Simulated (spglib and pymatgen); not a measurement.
**LaYbO$_{3}$ in Pnma**

Space group Pnma (No. 62); a = 6.099 Å, b = 8.543 Å, c = 5.871 Å, α = β = γ = 90.00°

| atom | site | symmetry | x | y | z |
|---|---|---|---|---|---|
| La | 4c | .m. | 0.0617 | 0.2500 | 0.9792 |
| Yb | 4b | -1 | 0.0000 | 0.0000 | 0.5000 |
| O | 4c | .m. | 0.4274 | 0.2500 | 0.1407 |
| O | 8d | 1 | 0.1903 | 0.5759 | 0.1894 |

Question: Generate every atomic position in the conventional cell.

Answer: 20 atoms, in fractional coordinates:

```tsv
atom	x	y	z
La	0.0617	0.2500	0.9792
La	0.4383	0.7500	0.4792
La	0.5617	0.2500	0.5208
La	0.9383	0.7500	0.0208
Yb	0.0000	0.0000	0.5000
Yb	0.0000	0.5000	0.5000
Yb	0.5000	0.0000	0.0000
Yb	0.5000	0.5000	0.0000
O	0.0726	0.7500	0.6407
O	0.4274	0.2500	0.1407
O	0.5726	0.7500	0.8593
O	0.9274	0.2500	0.3593
O	0.1903	0.5759	0.1894
O	0.1903	0.9241	0.1894
O	0.3097	0.0759	0.6894
O	0.3097	0.4241	0.6894
O	0.6903	0.5759	0.3106
O	0.6903	0.9241	0.3106
O	0.8097	0.0759	0.8106
O	0.8097	0.4241	0.8106
```

The structure is the DFT-relaxed one (GGA, GGA+U or r2SCAN) of Materials Project entry mp-1189511. By spglib and pymatgen, symprec 0.01 Å.
